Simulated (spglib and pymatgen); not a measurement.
A powder of YCuSb2 is tetragonal.

Simulated powder pattern, Cu Kα, λ = 1.54184 Å (kinematic, ideal powder, no thermal factors, no anomalous dispersion; the 18 strongest lines at most, above 1 %, up to 2θ = 90°):

```tsv
2θ (°)	I/Imax (%)
27.04	12
27.50	23
30.79	17
34.28	12
34.65	100
36.33	7.9
42.06	44
42.16	4.7
47.40	13
50.72	8.6
50.81	13
50.99	8.1
55.34	6.0
56.76	8.3
60.99	14
68.01	11
72.09	22
80.69	5.0
```

Q: Assign Miller indices and find the cell.

A: Centring P, a = 4.297 Å, b = 4.297 Å, c = 9.892 Å, α = 90.00°, β = 90.00°, γ = 90.00°. Lines: 27.04° (003), 27.50° (102), 30.79° (111), 34.28° (103), 34.65° (112), 36.33° (004), 42.06° (200), 42.16° (104), 47.40° (114), 50.72° (203), 50.81° (105), 50.99° (212), 55.34° (213), 56.76° (204), 60.99° (220), 68.01° (215), 72.09° (312), 80.69° (314). The structure behind the pattern has space group P4/nmm, origin choice 1 (No. 129); the lines alone need not fix it.

Structure: Materials Project mp-19943, relaxed with DFT. By spglib and pymatgen, symprec 0.01 Å.
